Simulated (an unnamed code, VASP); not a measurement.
# Cross-check of W2NO2 (W2NO2 MXene monolayer) between VASP and the unnamed code

Wanted: the spread between two codes on one cell, functional and k mesh. Of the first pair: The structure shown is the start of the unnamed-code relaxation below; VASP solves that cell, so the two are compared at the walk's first step.

Calculated with the unnamed code; plane waves, with VASP 6.6.1 beside it; PBE with D3(BJ).

### Step 1. The structure

The cell holds 5 atoms: 2 O, 2 W and 1 N. Its edges and angles: a = 3.054 Å, b = 3.054 Å, c = 40.557 Å, α = 90.0°, β = 90.0°, γ = 120.0°. Vacuum lies along c.

### Step 2. The unnamed code: relaxation, PBE with D3(BJ)

The unnamed code runs on its default PAW (the set named soft_2) files.

The two programs are compared at the cell with which this relaxation starts, whose forces are those of its first step.

Input file input.yaml:

```yaml
crystal:
  lattice:
    - [3.053908, 0.0, 0.0]
    - [-1.526954, 2.6447619088, 0.0]
    - [0.0, 0.0, 40.5570130463]
  atoms:
    - { symbol: O, position: [0.3333333333, 0.6666666667, 0.4413540016] }
    - { symbol: W, position: [0.6666666667, 0.3333333333, 0.4702889675], spin: 1.0 }
    - { symbol: "N", position: [0.0, 0.0, 0.5] }
    - { symbol: W, position: [0.3333333333, 0.6666666667, 0.5297110325], spin: 1.0 }
    - { symbol: O, position: [0.6666666667, 0.3333333333, 0.5586459984] }
  periodic: [true, true, false]
magnetization:
  spin_polarized: true
kpoints:
  mp_grid: { grid: [12, 12, 1] }
hamiltonian:
  xc: pbe
  dispersion: d3bj
scf:
  occupations: { method: fermi_dirac, width: 0.05 }
  convergence: { dr2_threshold: 1.0e-09 }
relax:
  f_tol: 0.004
  max_steps: 90
  cell: {}
output:
  write_potential: true
  write_density: true
  volumetric_format: npy
```

Started as:

```sh
> dft run input.yaml --threads 2 --pin off --max-ram 3072MiB --backend cpu --events-out ev --progress --plain --runs-dir out
```

Numbers of over 12 decimals in the logs are rounded to 6 here.

The program printed:

```text
Warning: relax.cell: scf.convergence.dr2_threshold = 1e-9 eV is looser than the 2.29600633492e-10 eV advised for a relaxation that steers and ends on the stress (1e-10 eV for each atom of the cell: 5, times the square of relax.cell.stress_2d_tol = 0.05 N/m over 14.8 Å (the atoms' height at the walk's start and 5 Å past either face), 3.388e-2 GPa, over a crystal's default 0.05). What an SCF threshold leaves in a stress goes as its square root, and in the free energy as the threshold itself, and one threshold admits the most on a small cell: [figures from the program's tests cut] Set scf.convergence.dr2_threshold to 2.29600633492e-10 eV or tighter. [rest of the remark cut]
Engine: dft, x86_64-unknown-linux-gnu
Pseudopotentials: kind: paw
Pseudopotential: O, paw, valence charge 6, recommended cutoff 420 eV (normal), O.paw
Pseudopotential: W, paw, valence charge 14, recommended cutoff 420 eV (normal), W.paw
Pseudopotential: N, paw, valence charge 5, recommended cutoff 420 eV (normal), N.paw
Functional definition: PBE
  parameter kappa = 0.804
  parameter beta = 0.066725
  exchange = pbe_x(kappa = kappa, mu = beta*pi^2/3)
  correlation = pbe_c(beta = beta)
Crystal: 5 atoms, lattice volume = 327.573 Å³
Basis set: ecut = 420 eV, 6387 PW (Γ), exchange–correlation on 48×48×576 points (8 copies of the dense FFT grid, shifted against one another)
Bands: 29, of which v1, the nominal top of the filled ones, is band 23 counted from 1 (22 counted from 0)
Symmetry: 12 space group operations
Space group: P-3m1 (ITA 164), of the structure as read, at distance tolerance 6.9e-5 Å
Magnetic group: BNS 164.85 (UNI 1315), of the structure as read, at distance tolerance 6.9e-5 Å
k-points: 19 of 144
Non-local potential: O, projectors of the file, l = 0: 2, l = 1: 2, l = 2: 1
Non-local potential: W, projectors of the file, l = 0: 3, l = 1: 2, l = 2: 2, l = 3: 1
Non-local potential: N, projectors of the file, l = 0: 2, l = 1: 2, l = 2: 1
PAW form: soft (Blöchl's): semilocal exchange-correlation on the pseudo side does not see the compensation charge
PAW one-centre angular grid: O, 110 points (default); XC on 64 Gauss nodes
PAW one-centre angular grid: W, 590 points (default); XC on 64 Gauss nodes
PAW one-centre angular grid: N, 110 points (default); XC on 64 Gauss nodes
Initial density: superposition of atomic densities (neutral atoms: chi_scale 0, normalization atom)
Starting moments: Σ|m| = 2 μB on 2 of 5 sites
Initial wavefunctions: pseudopotential atomic-orbital guess
Functional: x = pbe(κ = 0.804, μ = 0.219515), c = pbe(β = 0.066725)
SCF iter   1: F=—  HF=-22292.306994 eV  |F-HF|=—  |Δ(HF+E_count)|=         —  Δρ=3.48e-2 (↑3.48e-2 ↓3.15e-2)  dr2=1.65e1  dr2_m=7.65e-2  M=1.169 μB ∫|m|=1.217 μB  β_m=0.30  ethr=3.10e-3  ⟨swp⟩=14.9  Hψ=8757  notcnv=0
Mixer restart at iter 1: flushing history
preconditioner: auto → LDOS  [metal: Δε(μ)=0.016 eV  Ē_g=11.494 eV  σ=0.050 eV  W_gap=0.08  n_scr=24 (ndim 8)  ℏωp=11.0 eV  f_vac=0.805  D(μ)=3.20/eV (n_scr^D=16)]
spin=Collinear: LDOS preconditioning applied to the charge; magnetization (m = ρ↑ − ρ↓) channel mixes plain (no charge-response kernel on spin).
SCF iter   2: F=—  HF=-22289.969293 eV  |F-HF|=—  |Δ(HF+E_count)|=    2.34e0  Δρ=2.17e-2 (↑2.17e-2 ↓1.93e-2)  dr2=6.71e0  dr2_m=4.17e-2  M=1.097 μB ∫|m|=1.153 μB  β_m=0.53  ethr=3.10e-3  ⟨swp⟩=3.1  Hψ=2402  notcnv=0  defer=23
SCF iter   3: F=—  HF=-22288.497719 eV  |F-HF|=—  |Δ(HF+E_count)|=    1.47e0  Δρ=4.77e-3 (↑4.77e-3 ↓4.16e-3)  dr2=2.59e-1  dr2_m=8.14e-3  M=0.853 μB ∫|m|=0.918 μB  β_m=0.62  ethr=3.10e-3  ⟨swp⟩=5.2  Hψ=3548  notcnv=0  defer=22
SCF iter   4: F=—  HF=-22288.539247 eV  |F-HF|=—  |Δ(HF+E_count)|=         —  Δρ=3.50e-3 (↑3.50e-3 ↓3.18e-3)  dr2=1.62e-2  dr2_m=3.06e-2  M=0.391 μB ∫|m|=0.443 μB  β_m=0.62  ethr=5.76e-4  ⟨swp⟩=4.2  Hψ=2569  notcnv=0  defer=10
SCF iter   5: F=—  HF=-22288.541415 eV  |F-HF|=—  |Δ(HF+E_count)|=   2.17e-3  Δρ=1.94e-3 (↑1.87e-3 ↓1.94e-3)  dr2=1.01e-3  dr2_m=1.06e-2  M=0.284 μB ∫|m|=0.320 μB  β_m=0.81  ethr=3.61e-5  ⟨swp⟩=3.7  Hψ=2903  notcnv=0  defer=10
SCF iter   6: F=—  HF=-22288.544139 eV  |F-HF|=—  |Δ(HF+E_count)|=   2.72e-3  Δρ=6.73e-4 (↑6.62e-4 ↓6.73e-4)  dr2=4.26e-4  dr2_m=1.24e-3  M=0.117 μB ∫|m|=0.132 μB  β_m=0.91  ethr=2.24e-6  ⟨swp⟩=4.6  Hψ=3246  notcnv=0  defer=10
[...]
iter 1 solved again at ethr=1.74e-7 eV; its pass at ethr=3.10e-3 eV (dr2=7.83e-5 eV) is discarded
SCF iter   1: F=—  HF=-22289.204392 eV  |F-HF|=—  |Δ(HF+E_count)|=         —  Δρ=1.32e-5 (↑1.32e-5 ↓1.32e-5)  dr2=1.05e-7  dr2_m=2.48e-11  M=-0.000 μB ∫|m|=0.000 μB  β_m=0.65  ethr=1.74e-7  ⟨swp⟩=8.0  Hψ=15554  notcnv=0
preconditioner: auto → LDOS  [metal: Δε(μ)=0.105 eV  Ē_g=10.578 eV  σ=0.050 eV  W_gap=0.42  n_scr=22 (ndim 8)  ℏωp=10.6 eV  f_vac=0.825  D(μ)=3.07/eV (n_scr^D=16)]
spin=Collinear: LDOS preconditioning applied to the charge; magnetization (m = ρ↑ − ρ↓) channel mixes plain (no charge-response kernel on spin).
SCF iter   2: F=—  HF=-22289.204756 eV  |F-HF|=—  |Δ(HF+E_count)|=   3.64e-4  Δρ=4.56e-6 (↑4.56e-6 ↓4.56e-6)  dr2=1.39e-8  dr2_m=1.05e-11  M=-0.000 μB ∫|m|=0.000 μB  β_m=0.58  ethr=2.33e-10  ⟨swp⟩=6.1  Hψ=4306  notcnv=0
SCF iter   3: F=—  HF=-22289.204877 eV  |F-HF|=—  |Δ(HF+E_count)|=   1.21e-4  Δρ=1.11e-6 (↑1.11e-6 ↓1.11e-6)  dr2=9.03e-10  dr2_m=5.89e-12  M=-0.000 μB ∫|m|=0.000 μB  β_m=0.64  ethr=3.09e-11  ⟨swp⟩=4.8  Hψ=2638  notcnv=0
SCF iter   4: F=-22289.204895 eV  HF=-22289.204894 eV  |F-HF|=3.09e-7  |Δ(HF+E_count)|=   1.71e-5  Δρ=9.35e-8 (↑8.28e-8 ↓9.35e-8)  dr2=3.53e-11  dr2_m=1.13e-12  M=-0.000 μB ∫|m|=0.000 μB  ethr=2.01e-12  ⟨swp⟩=17.7  Hψ=11856  notcnv=0
the starting moments were not kept: the SCF closed with an absolute magnetisation of 6.3e-6 μB, where they sum to 2 μB in size (2 sites). That is at most 0.1 of that sum. Measured as dr2_m measures the in/out step, that magnetisation stands 6.6e-12 eV from none, at or under the dr2_threshold of 1.0e-9 eV: it is no larger than a step whose dr2_m would equal this threshold.
SCF 11 converged in 4 iterations: F = -22289.204895 eV  dr2 = 3.53e-11
relax step  11: F+E_penalty+E_count = -22289.20489457 eV  Δ(F+E_penalty+E_count) = -6.669e-4 eV  max|allowed force component| = 1.073e-3 eV/Å  Δτ_max = 0.0000 Å  P = +0.031 N/m  Ω = 353.296 Å³  fix = [c, alpha, beta]  reactions: c +0.000 N/m  stress off target by 3.05e-2 N/m on what of the cell is left free  SCF on the basis re-selected at this cell (its energy is not comparable with the rows above)  (4 SCF iters)
basis re-selected at this cell: Δ(F+E_penalty+E_count) = -6.669e-4 eV, ΔP = +0.006 N/m vs the last step (what re-selecting the basis moved, of the pressure what is left beyond the Pulay correction that the steps carried, after the strain that the cell walked since its last selection, with what the two solves' SCF thresholds leave and, on support functions, any second-order correction that the steps lacked; it is no m [...]
WARN: The output density's exchange-correlation potential varies sharply where the density is thin. Do not read a vacuum level from v_tot or v_xc, or from such a field of the output density. On a cell that repeats whose density bears no net charge and no dipole along the vacuum's axis use v_es (v_loc + v_h of the components); under efield.dipole_correction with no amplitude use v_es + v_field, which holds any externa [...]
SCF converged after 4 iterations
Magnetization: -0.0000 μB (22.5000 up, 22.5000 down)
Absolute magnetization: 0.0000 μB (∫|ρ↑−ρ↓|, with the PAW one-centre terms)
Spin contamination: 0.0000 ħ² per cell (⟨S²⟩ above its minimum at these occupations)
Per-site moments (μB) at R_I (Å): [(-4.258018509788345e-9, 0.869758), (-1.6329137743604405e-6, 0.867756), (-4.6268369442408856e-7, 0.867756), (-1.632913774324326e-6, 0.867756), (-4.258018515851574e-9, 0.869758)]
Free energy (F): -22289.204895 eV
Harris-Foulkes:  -22289.204894 eV  (|F-HF|=3.09e-7)
Internal energy: -22289.180402 eV  (E = F + TS)
E sigma→0 (E₀):  -22289.192648 eV
Entropy (-TS):   -0.024492 eV (-4.898 meV/atom)
Fermi energy:    -5.518906 eV
--- Per-component energies (eV) ---
  E_band       = -1257.979800
  E_kinetic    = 1386.856833
  E_local      = -180818.345314  (includes V_loc(G=0)·N_el)
  E_nonlocal   = 142.496088
  E_hartree    = 89556.905075
  E_xc         = -741.553401
  E_vxc        = -742.369990  (∫ρ·V_xc dr)
  E_paw        = -17568.294224  (= ΣΔE_a)
  E_vpaw       = -340.433710  (= ΣTr[D̂ρ^β])
  E_aug_tail   = 0.004869  (compensation charges beyond the density's cutoff)
  E_ewald      = 85753.883769
  E_disp       = -1.134098  (pairwise vdW)
  E_smearing   = -0.024492  (= −TS)
  E_closure    = 0.000000  (closes the sum)
  Σ components = -22289.204895   (vs F -22289.204895, Δ=0.00e0)
--- Forces (eV/Å), atoms counted from 1 ---
  atom   1  O      0.00000000    -0.00000000     0.00013428
  atom   2  W     -0.00000000    -0.00000000     0.00107261
  atom   3  N      0.00000000    -0.00000000     0.00000000
  atom   4  W      0.00000000     0.00000000    -0.00107261
  atom   5  O     -0.00000000     0.00000000    -0.00013428
  max |Σ_I F_I| component: 2.31e-17 eV/Å
--- 2D stress c σ (N/m, compression-positive) ---
        0.030514       0.000000      -0.000000
        0.000000       0.030514       0.000000
       -0.000000       0.000000       0.000000
  P = ½ c Tr σ = 0.0305 N/m
--- Band table (eV; the first three rows and the last of 38) ---
  k-point 0 ↑: bands = [... 19 lower, -9.1401, -8.2975, -8.2975, -6.2680, -4.4120, -4.4120, -4.2347, -2.7574, ... 2 higher]
  k-point 1 ↑: bands = [... 19 lower, -8.9941, -7.9361, -7.8352, -6.3004, -4.3339, -4.2815, -4.1589, -2.9650, ... 2 higher]
  k-point 2 ↑: bands = [... 19 lower, -8.9953, -7.7599, -7.1867, -6.1225, -4.1231, -4.0525, -3.8796, -3.0972, ... 2 higher]
  k-point 18 ↓: bands = [... 19 lower, -10.2479, -6.5419, -6.5419, -6.3856, -3.6591, -3.6591, -2.9981, -1.3161, ... 2 higher]
  the weakly bound empty levels are not read free of the cell's end (no_gap_told)
--- Relaxed structure (9 steps of the walk, 9 accepted, 2 SCFs on fresh bases) ---
  F+E_penalty+E_count = -22289.20489457 eV   max|allowed force component| = 1.073e-3 eV/Å   (the final SCF, on the basis selected at the relaxed cell)
  cell:  # Å, volume = 353.2959 Å³
    - [3.171546, 0.0, 0]
    - [-1.585773, 2.746639, 0]
    - [0, 0, 40.5570130463]
  atoms:
    - { symbol: O, position: [0.333333, 0.666667, 0.448689] }
    - { symbol: W, position: [0.666667, 0.333333, 0.474466] }
    - { symbol: N, position: [0, 0, 0.5] }
    - { symbol: W, position: [0.333333, 0.666667, 0.525534] }
    - { symbol: O, position: [0.666667, 0.333333, 0.551311] }
```

It took 4.7 min on 2 threads of Intel Xeon at 2.70GHz, shared host; peak memory 0.84 GiB.

Reading the cycles: dr2 is the Hartree energy of the density residual (eV), the measure of convergence; HF is the Harris–Foulkes estimate of the energy, which meets the free energy F at convergence.

(Continued in part 2 of 2.)

[Lines on the potential files, build, host, timing and source positions are cut from VASP's logs without a mark.]

[Logs are printed without paths, hosts, clocks, repeated set-up lines and the standing remarks that a program may print on its own settings, such as how far it seeks lower states.]

[Hosts, paths, dates, database ids (printed as entryN), source tags and the programs' standing remarks are cut or masked in the printed files.]

[VASP runs that did not converge can be left out without a line of their own.]
